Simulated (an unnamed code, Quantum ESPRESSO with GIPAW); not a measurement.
# Cs2LiScCl6: from the crystal structure to its NMR spectrum

Wanted: NMR shieldings and quadrupolar couplings for each site of Cs2LiScCl6.

Method: DFT, PBEsol, plane-wave PAW (pslibrary 1.0.0 recipes), scalar-relativistic, GIPAW; a patched development version of the program, in Quantum ESPRESSO with GIPAW 8.0dev (patched build).

## 1. The starting structure

Symmetry: Fm-3m, No. 225, cubic system. Conventional cell: a = 10.412 Å, b = 10.412 Å, c = 10.412 Å, α = 90.00°, β = 90.00°, γ = 90.00°. Nearest to Cs lie 12 Cl at 3.68 Å. Nearest to Sc lie 6 Cl at 2.50 Å. Nearest to Cl lie 1 Sc at 2.50 Å and 1 Li at 2.71 Å and 4 Cs at 3.68 Å. Nearest to Li lie 6 Cl at 2.71 Å. Farther neighbours and most contacts between anions are not listed.

The cell is a computed entry of the Materials Project; it need not be the form that is stable at ambient conditions.

This structure had its atoms relaxed beforehand (DFT, PBEsol, plane-wave PAW, default files (PAW set soft_2), scalar-relativistic, the unnamed code), starting from the database entry, since shieldings follow bond lengths closely.

## 2. Ground state

GIPAW is a response on top of the ground state, so the wavefunctions come first. Their errors pass straight into the induced current, hence the tight threshold. No empty states are asked for: the response is solved without them. The mesh has a spacing of 0.35 Å⁻¹ at most. The PAW files were made with ld1.x from the pslibrary 1.0.0 recipes, with GIPAW reconstruction switched on (the recipe of Cs slightly mended, as the packaged one fails to give a sound file).

Input file scf.in:

```
&control
  calculation = 'scf'
  prefix = 'x'
  outdir = './tmp/'
  pseudo_dir = './'
/
&system
  ibrav = 0
  nat = 10
  ntyp = 4
  ecutwfc = 60
  ecutrho = 410
  nbnd = 37
/
&electrons
  conv_thr = 1.0d-10
  mixing_beta = 0.7
  electron_maxstep = 100
/
ATOMIC_SPECIES
  Cs 132.905 Cs.pbesol-spnd-kjpaw_psl.1.0.0-gipaw.UPF
  Sc 44.956 Sc.pbesol-spn-kjpaw_psl.1.0.0-gipaw.UPF
  Cl 35.450 Cl.pbesol-n-kjpaw_psl.1.0.0-gipaw.UPF
  Li 6.940 Li.pbesol-sl-kjpaw_psl.1.0.0-gipaw.UPF
CELL_PARAMETERS angstrom
  0.00000000 5.20595300 5.20595300
  5.20595300 0.00000000 5.20595300
  5.20595300 5.20595300 0.00000000
ATOMIC_POSITIONS crystal
  Cs 0.25000000 0.25000000 0.25000000
  Cs 0.75000000 0.75000000 0.75000000
  Sc 0.00000000 -0.00000000 0.00000000
  Cl 0.75987241 0.75987241 0.24012759
  Cl 0.75987241 0.24012759 0.75987241
  Cl 0.24012759 0.75987241 0.24012759
  Cl 0.24012759 0.75987241 0.75987241
  Cl 0.24012759 0.24012759 0.75987241
  Cl 0.75987241 0.24012759 0.24012759
  Li 0.50000000 0.50000000 0.50000000
K_POINTS automatic
  3 3 3 0 0 0
```

Started as:

```bash
mpirun -np 4 pw.x -nk 4 -in scf.in > scf.out
```

The log of the run:

```text
using ibrav=0 with symmetry is DISCOURAGED, use correct ibrav instead

     bravais-lattice index     =            0
     lattice parameter (alat)  =      13.9128  a.u.
     unit-cell volume          =    1904.2647 (a.u.)^3
     number of atoms/cell      =           10
     number of atomic types    =            4
     number of electrons       =        74.00
     number of Kohn-Sham states=           37
     kinetic-energy cutoff     =      60.0000  Ry
     charge density cutoff     =     410.0000  Ry
     scf convergence threshold =      1.0E-10
     mixing beta               =       0.7000
     number of iterations used =            8  plain     mixing
     Exchange-correlation= SLA-PW-PSX-PSC
                           (   1   4  10   8   0   0   0)
[...]
Cs                9.00   132.90500     Cs( 1.00)
     Sc               11.00    44.95600     Sc( 1.00)
     Cl                7.00    35.45000     Cl( 1.00)
     Li                3.00     6.94000     Li( 1.00)

     48 Sym. Ops., with inversion, found
[...]
number of k points=     4
[...]
Dense  grid:   267379 G-vectors     FFT dimensions: (  90,  90,  90)

     Smooth grid:   119541 G-vectors     FFT dimensions: (  72,  72,  72)

     Check: negative core charge=   -0.000003

     Initial potential from superposition of free atoms

     starting charge      73.9147, renormalised to      74.0000
     Starting wfcs are   49 randomized atomic wfcs

     Self-consistent Calculation

     iteration #  1     ecut=    60.00 Ry     beta= 0.70
     Davidson diagonalization with overlap
     ethr =  1.00E-02,  avg # of iterations =  1.2

     Threshold (ethr) on eigenvalues was too large:
     Diagonalizing with lowered threshold

     Davidson diagonalization with overlap
     ethr =  4.47E-04,  avg # of iterations =  4.0

     total energy              =   -1457.86970742 Ry
     estimated scf accuracy    <       0.27682576 Ry

     iteration #  2     ecut=    60.00 Ry     beta= 0.70
     Davidson diagonalization with overlap
     ethr =  3.74E-04,  avg # of iterations =  8.8

     total energy              =   -1457.90555452 Ry
     estimated scf accuracy    <       0.33417509 Ry

     iteration #  3     ecut=    60.00 Ry     beta= 0.70
[...]
total energy              =   -1457.98285405 Ry
     estimated scf accuracy    <       0.01555650 Ry

[...]
total energy              =   -1457.99334534 Ry
[...]
iteration # 16     ecut=    60.00 Ry     beta= 0.70
     Davidson diagonalization with overlap
     ethr =  2.99E-12,  avg # of iterations =  1.8

     total energy              =   -1457.99334534 Ry
     estimated scf accuracy    <          1.6E-09 Ry

     iteration # 17     ecut=    60.00 Ry     beta= 0.70
     Davidson diagonalization with overlap
     ethr =  2.22E-12,  avg # of iterations =  6.0

     End of self-consistent calculation
     [one-electron energies left out]

!    total energy              =   -1457.99334534 Ry
     total all-electron energy =    -38208.210218 Ry
     estimated scf accuracy    <          4.5E-12 Ry

     The total energy is the sum of the following terms:
     one-electron contribution =    -112.79581590 Ry
     hartree contribution      =      85.15770993 Ry
     xc contribution           =    -127.39484606 Ry
     ewald contribution        =    -266.21149166 Ry
     one-center paw contrib.   =   -1036.74890164 Ry

     convergence has been achieved in  17 iterations
[...]
JOB DONE.
```

Elapsed: 43 s, on 4 MPI ranks of AMD EPYC 9R45, shared host; peak memory 1.7 GiB.

It converged in 17 cycles to an estimated accuracy of 4e-12 Ry, on 4 irreducible k-points.

## 3. GIPAW: job nmr

A uniform field breaks periodicity, so gipaw.x applies it as a wave of small q and takes the limit. It solves for the first-order states, builds the induced current and gets the field at each nucleus by Biot–Savart; the PAW spheres add what the smooth waves miss near the nuclei. pawproj makes the reconstruction use the PAW data sets' own projectors.

Input file nmr.in:

```
&inputgipaw
  job = 'nmr'
  prefix = 'x'
  tmp_dir = './tmp/'
  restart_mode = 'from_scratch'
  verbosity = 'low'
  q_gipaw = 0.01
  spline_ps = .true.
  conv_threshold = 1.0d-14
  use_nmr_macroscopic_shape = .false.
  pawproj(1) = .true.
  pawproj(2) = .true.
  pawproj(3) = .true.
  pawproj(4) = .true.
/
```

Started as:

```bash
mpirun -np 4 gipaw.x -in nmr.in > nmr.out
```

The log of the run:

```text
[banner, memory and clock lines left out]
[a note of our patched build left out]

     Parallelizing q-star over 1 images

     IMPORTANT: XC functional enforced from input :
     Exchange-correlation= PBESOL
                           (   1   4  10   8   0   0   0)
     Any further DFT definition will be discarded
     Please, verify this is what you really want

     Check: negative core charge=   -0.000003
[...]
projs nearly linearly dependent: l=0  n1,n2= 1, 2  s=  0.99599683
[...]
alpha_pv=     96.1797 eV

     spline_ps is .false., expect some extrapolation errors

     q-space interpolation up to    72.00 Rydberg

     GIPAW job: nmr
     NMR macroscopic correction: no
[...]
Computing the magnetic susceptibility     isolve=0    ethr=  0.1000E-13
     Starting from scratch
     k-point #    1 of     4      pool #  1    cpu time:       2.8
[...]
End of magnetic susceptibility calculation

     f-sum rule (1st term):
           -81.1323         -0.0000         -0.0000
            -0.0000        -81.1323         -0.0000
            -0.0000         -0.0000        -81.1323

     f-sum rule (2nd term):
            -0.9354          0.0000         -0.0000
             0.0000         -0.9354         -0.0000
            -0.0000          0.0000         -0.9354

     f-sum rule (should be   -82.0358):
           -82.0677         -0.0000         -0.0000
            -0.0000        -82.0677         -0.0000
            -0.0000         -0.0000        -82.0677

[... susceptibilities left out ...]
     Contributions to the NMR chemical shifts: -------------------------------

     Macroscopic shape contribution in ppm:                    0.00
             0.0000          0.0000          0.0000
             0.0000          0.0000          0.0000
             0.0000          0.0000          0.0000

     Core contribution in ppm:

     Atom  1  Cs  pos: (  0.353553  0.353553  0.353553)  core sigma:        5983.18
     Atom  2  Cs  pos: (  1.060660  1.060660  1.060660)  core sigma:        5983.18
     Atom  3  Sc  pos: (  0.000000  0.000000  0.000000)  core sigma:        1336.06
     Atom  4  Cl  pos: (  0.707107  0.707107  1.074622)  core sigma:        1049.87
     Atom  5  Cl  pos: (  0.707107  1.074622  0.707107)  core sigma:        1049.87
     Atom  6  Cl  pos: (  0.707107  0.339592  0.707107)  core sigma:        1049.87
     Atom  7  Cl  pos: (  1.074622  0.707107  0.707107)  core sigma:        1049.87
     Atom  8  Cl  pos: (  0.707107  0.707107  0.339592)  core sigma:        1049.87
     Atom  9  Cl  pos: (  0.339592  0.707107  0.707107)  core sigma:        1049.87
     Atom 10  Li  pos: (  0.707107  0.707107  0.707107)  core sigma:           0.00

     Bare contribution in ppm:

     Atom  1  Cs  pos: (  0.353553  0.353553  0.353553)  bare sigma:          95.44
[...]
Atom  2  Cs  pos: (  1.060660  1.060660  1.060660)  bare sigma:          95.44
[...]
Atom  3  Sc  pos: (  0.000000  0.000000  0.000000)  bare sigma:        -104.05
[...]
Atom  4  Cl  pos: (  0.707107  0.707107  1.074622)  bare sigma:          50.73
[...]
Atom  5  Cl  pos: (  0.707107  1.074622  0.707107)  bare sigma:          50.73
[...]
Atom  6  Cl  pos: (  0.707107  0.339592  0.707107)  bare sigma:          50.73
[...]
Atom  7  Cl  pos: (  1.074622  0.707107  0.707107)  bare sigma:          50.73
[...]
Atom  8  Cl  pos: (  0.707107  0.707107  0.339592)  bare sigma:          50.73
[...]
Atom  9  Cl  pos: (  0.339592  0.707107  0.707107)  bare sigma:          50.73
[...]
Atom 10  Li  pos: (  0.707107  0.707107  0.707107)  bare sigma:          12.76
[...]
Diamagnetic contribution in ppm:

     Atom  1  Cs  pos: (  0.353553  0.353553  0.353553)  dia sigma:         -22.59
[...]
Atom  2  Cs  pos: (  1.060660  1.060660  1.060660)  dia sigma:         -22.59
[...]
Atom  3  Sc  pos: (  0.000000  0.000000  0.000000)  dia sigma:          -9.24
[...]
Atom  4  Cl  pos: (  0.707107  0.707107  1.074622)  dia sigma:          -7.98
[...]
Atom  5  Cl  pos: (  0.707107  1.074622  0.707107)  dia sigma:          -7.98
[...]
Atom  6  Cl  pos: (  0.707107  0.339592  0.707107)  dia sigma:          -7.98
[...]
Atom  7  Cl  pos: (  1.074622  0.707107  0.707107)  dia sigma:          -7.98
[...]
Atom  8  Cl  pos: (  0.707107  0.707107  0.339592)  dia sigma:          -7.98
[...]
Atom  9  Cl  pos: (  0.339592  0.707107  0.707107)  dia sigma:          -7.98
[...]
Atom 10  Li  pos: (  0.707107  0.707107  0.707107)  dia sigma:          71.45
[...]
Paramagnetic contribution in ppm:

     Atom  1  Cs  pos: (  0.353553  0.353553  0.353553)  para sigma:       -3192.83
[...]
Atom  2  Cs  pos: (  1.060660  1.060660  1.060660)  para sigma:       -3192.83
[...]
Atom  3  Sc  pos: (  0.000000  0.000000  0.000000)  para sigma:        -434.96
[...]
Atom  4  Cl  pos: (  0.707107  0.707107  1.074622)  para sigma:        -639.03
[...]
Atom  5  Cl  pos: (  0.707107  1.074622  0.707107)  para sigma:        -639.03
[...]
Atom  6  Cl  pos: (  0.707107  0.339592  0.707107)  para sigma:        -639.03
[...]
Atom  7  Cl  pos: (  1.074622  0.707107  0.707107)  para sigma:        -639.03
[...]
Atom  8  Cl  pos: (  0.707107  0.707107  0.339592)  para sigma:        -639.03
[...]
Atom  9  Cl  pos: (  0.339592  0.707107  0.707107)  para sigma:        -639.03
[...]
Atom 10  Li  pos: (  0.707107  0.707107  0.707107)  para sigma:          -1.18
[...]
Paramagnetic US occ-occ contribution in ppm:

     Atom  1  Cs  pos: (  0.353553  0.353553  0.353553)  para_oo sigma:          -1.18
[...]
Atom  2  Cs  pos: (  1.060660  1.060660  1.060660)  para_oo sigma:          -1.18
[...]
Atom  3  Sc  pos: (  0.000000  0.000000  0.000000)  para_oo sigma:          -1.96
[...]
Atom  4  Cl  pos: (  0.707107  0.707107  1.074622)  para_oo sigma:           3.29
[...]
Atom  5  Cl  pos: (  0.707107  1.074622  0.707107)  para_oo sigma:           3.29
[...]
Atom  6  Cl  pos: (  0.707107  0.339592  0.707107)  para_oo sigma:           3.29
[...]
Atom  7  Cl  pos: (  1.074622  0.707107  0.707107)  para_oo sigma:           3.29
[...]
Atom  8  Cl  pos: (  0.707107  0.707107  0.339592)  para_oo sigma:           3.29
[...]
Atom  9  Cl  pos: (  0.339592  0.707107  0.707107)  para_oo sigma:           3.29
[...]
Atom 10  Li  pos: (  0.707107  0.707107  0.707107)  para_oo sigma:          -0.00
[...]
Paramagnetic US L_R Q_R contribution in ppm:

     Atom  1  Cs  pos: (  0.353553  0.353553  0.353553)  para_lq sigma:        2621.51
[...]
Atom  2  Cs  pos: (  1.060660  1.060660  1.060660)  para_lq sigma:        2621.51
[...]
Atom  3  Sc  pos: (  0.000000  0.000000  0.000000)  para_lq sigma:        -357.77
[...]
Atom  4  Cl  pos: (  0.707107  0.707107  1.074622)  para_lq sigma:         147.80
[...]
Atom  5  Cl  pos: (  0.707107  1.074622  0.707107)  para_lq sigma:         147.80
[...]
Atom  6  Cl  pos: (  0.707107  0.339592  0.707107)  para_lq sigma:         147.80
[...]
Atom  7  Cl  pos: (  1.074622  0.707107  0.707107)  para_lq sigma:         147.80
[...]
Atom  8  Cl  pos: (  0.707107  0.707107  0.339592)  para_lq sigma:         147.80
[...]
Atom  9  Cl  pos: (  0.339592  0.707107  0.707107)  para_lq sigma:         147.80
[...]
Atom 10  Li  pos: (  0.707107  0.707107  0.707107)  para_lq sigma:          -0.04
[...]
Total NMR chemical shifts in ppm: ---------------------------------------
     (adopting the Simpson convention for anisotropy and asymmetry)-----------

     Atom  1  Cs  pos: (  0.353553  0.353553  0.353553)  Total sigma:        5483.53
          5483.5333         -0.0000          0.0000
            -0.0000       5483.5333         -0.0000
             0.0000         -0.0000       5483.5333

     Cs      1    anisotropy:     -0.00    eta:    0.0000
[...]
Atom  2  Cs  pos: (  1.060660  1.060660  1.060660)  Total sigma:        5483.53
[... its tensor is left out ...]
     Atom  3  Sc  pos: (  0.000000  0.000000  0.000000)  Total sigma:         428.07
           428.0748         -0.0000          0.0000
            -0.0000        428.0748          0.0000
             0.0000          0.0000        428.0748

     Sc      3    anisotropy:      0.00    eta:    0.0000
[...]
Atom  4  Cl  pos: (  0.707107  0.707107  1.074622)  Total sigma:         604.68
           499.7745         -0.0000          0.0000
             0.0000        499.7745          0.0000
             0.0000         -0.0000        814.5031

     Cl      4    anisotropy:    314.73    eta:    0.0000
[...]
Atom  5  Cl  pos: (  0.707107  1.074622  0.707107)  Total sigma:         604.68
[... its tensor is left out ...]
     Atom  6  Cl  pos: (  0.707107  0.339592  0.707107)  Total sigma:         604.68
[... its tensor is left out ...]
     Atom  7  Cl  pos: (  1.074622  0.707107  0.707107)  Total sigma:         604.68
[... its tensor is left out ...]
     Atom  8  Cl  pos: (  0.707107  0.707107  0.339592)  Total sigma:         604.68
[... its tensor is left out ...]
     Atom  9  Cl  pos: (  0.339592  0.707107  0.707107)  Total sigma:         604.68
[... its tensor is left out ...]
     Atom 10  Li  pos: (  0.707107  0.707107  0.707107)  Total sigma:          82.99
            82.9868          0.0000          0.0000
             0.0000         82.9868          0.0000
             0.0000          0.0000         82.9868

     Li     10    anisotropy:     -0.00    eta:    0.0000
[...]
```

The job ended after 5.3 min (4 MPI ranks; peak memory 1.1 GiB).

(Continued in part 2 of 2.)

[Banner, clock, file and message-heading lines were taken out of the pw.x and gipaw.x logs.]

[Logs are printed without paths, hosts, clocks, repeated set-up lines and the standing remarks that a program may print on its own settings, such as how far it seeks lower states.]

[Hosts, paths, dates, database ids (printed as entryN), source tags and the programs' standing remarks are cut or masked in the printed files.]

[Where no reference line passes its bar on scatter, no shift is given, so a measured shift of this compound may stand uncompared.]
